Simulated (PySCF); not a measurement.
Gas-phase reaction: P + O → PO

Method: PySCF energies (xtb for GFN2) plus ideal-gas RRHO corrections (1 bar). The comparison is the NASA 1993 polynomial table, which mixes measured and estimated data. † marks an energy on the PBE0/def2-TZVP geometry and frequencies; other levels use their own. 6-31G* has spherical d functions here. Open shells (unrestricted): P (multiplicity 4), O (multiplicity 3, electronic degeneracy 9), PO (multiplicity 2, electronic degeneracy 4). GFN2 has no spin-polarisation term. Spin-orbit splitting is ignored; it lowers the true energy and changes the entropy of O, PO. B3LYP is the form with VWN-RPA correlation. The harmonic model lacks anharmonicity and excited electronic states, which grow with temperature; levels with a mode under 35 cm⁻¹ are left out. The table's entry may be an old estimate for PO (not checked at source).

log10 K (1 bar standard state):

| T (K) | table | B3LYP/6-31G* | B3LYP/def2-TZVP† | GFN2-xTB |
|---|---|---|---|---|
| 600 | 46.4 | 42.7 | 46.4 | 88.5 |
| 800 | 33.4 | 30.6 | 33.4 | 64.9 |
| 1200 | 20.3 | 18.5 | 20.3 | 41.3 |
| 1400 | 16.6 | 15.0 | 16.6 | 34.6 |
| 1600 | 13.8 | 12.4 | 13.8 | 29.5 |
Ten kJ in ΔG° is worth 0.87 decades in K at 600 K and 0.33 at 1600 K.
